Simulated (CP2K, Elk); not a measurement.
An Elk input for a self-consistent single point of SrCa₃ (P1, 4 atoms in the cell) (DFT, LDA (PW92), all-electron FP-LAPW, Elk's shipped species files, APW+lo basis with extra local orbitals):

```
tasks
  0

rgkmax
  7.5

gmaxvr
  16.0

nxlo
  2

lorbcnd
  .true.

lmaxi
  3

stype
  0

swidth
  0.00734986

maxscl
  100

scale
  12.07391393

avec
    0.0000000000    0.7071067812    0.7071067812
    0.7071067812    0.0000000000    0.7071067812
    0.7071067812    0.7071067812    0.0000000000

atoms
  2
  'Sr.in'
  1
  0.0050160000  -0.0025160000  -0.0047500000    0.0 0.0 0.0
  'Ca.in'
  3
  0.2397040000  0.2579200000  0.2491480000    0.0 0.0 0.0
  0.7512530000  0.7433980000  0.7515140000    0.0 0.0 0.0
  0.5040270000  0.5011980000  0.5040880000    0.0 0.0 0.0

ngridk
  3 3 3
```

**Question.** Translate this input to CP2K.

**Answer.** This is the input that was run; spellings and numerical settings could be chosen otherwise.

```
&GLOBAL
  PROJECT bulk
  RUN_TYPE ENERGY_FORCE
  PRINT_LEVEL LOW
&END GLOBAL
&FORCE_EVAL
  METHOD Quickstep
  STRESS_TENSOR ANALYTICAL
  &DFT
    BASIS_SET_FILE_NAME BASIS_MOLOPT
    POTENTIAL_FILE_NAME GTH_POTENTIALS
    &QS
      METHOD GPW
      EPS_DEFAULT 1E-10
    &END QS
    &MGRID
      CUTOFF 500
      REL_CUTOFF 50
      NGRIDS 5
    &END MGRID
    &SCF
      SCF_GUESS ATOMIC
      EPS_SCF 1E-6
      MAX_SCF 100
      ADDED_MOS 8
      &DIAGONALIZATION
        ALGORITHM STANDARD
      &END DIAGONALIZATION
      &MIXING
        METHOD BROYDEN_MIXING
        ALPHA 0.3
        NBUFFER 12
        BETA 1.5
      &END MIXING
      &SMEAR ON
        METHOD GAUSSIAN
        SIGMA [eV] 0.2
      &END SMEAR
    &END SCF
    &KPOINTS
      SCHEME MONKHORST-PACK 3 3 3
    &END KPOINTS
    &XC
      &XC_FUNCTIONAL PADE
      &END XC_FUNCTIONAL
    &END XC
    &PRINT
      &MO
        EIGENVALUES T
        OCCUPATION_NUMBERS T
        NDIGITS 8
        FILENAME mo
        &EACH
          QS_SCF 0
        &END EACH
        ADD_LAST NUMERIC
      &END MO
      &MULLIKEN OFF
      &END MULLIKEN
    &END PRINT
  &END DFT
  &SUBSYS
    &CELL
      A 6.38924000 0.00000000 0.00000000
      B 3.19462000 5.53324400 0.00000000
      C 3.19462000 1.84441500 5.21679300
      PERIODIC XYZ
    &END CELL
    &COORD
      SCALED
      Sr       0.00501600    -0.00251600    -0.00475000
      Ca       0.23970400     0.25792000     0.24914800
      Ca       0.75125300     0.74339800     0.75151400
      Ca       0.50402700     0.50119800     0.50408800
    &END COORD
    &KIND Sr
      BASIS_SET DZVP-MOLOPT-SR-GTH
      POTENTIAL GTH-PADE-q10
    &END KIND
    &KIND Ca
      BASIS_SET DZVP-MOLOPT-SR-GTH
      POTENTIAL GTH-PADE-q10
    &END KIND
  &END SUBSYS
  &PRINT
    &FORCES ON
    &END FORCES
    &STRESS_TENSOR ON
    &END STRESS_TENSOR
  &END PRINT
&END FORCE_EVAL
```

Basis, cutoffs, solver keys and any potentials are the target program's own. This input uses DFT LDA (Pade form), GPW, DZVP-MOLOPT-SR-GTH basis, GTH-PADE potentials (GTH_POTENTIALS). LDA parametrisations can differ slightly between programs.

The starting cell comes from a database of computed structures (which also holds hypothetical and non-ambient phases and stackings), without a prior relaxation at this level. Its atoms were displaced at random from the sites of space group no. 225.
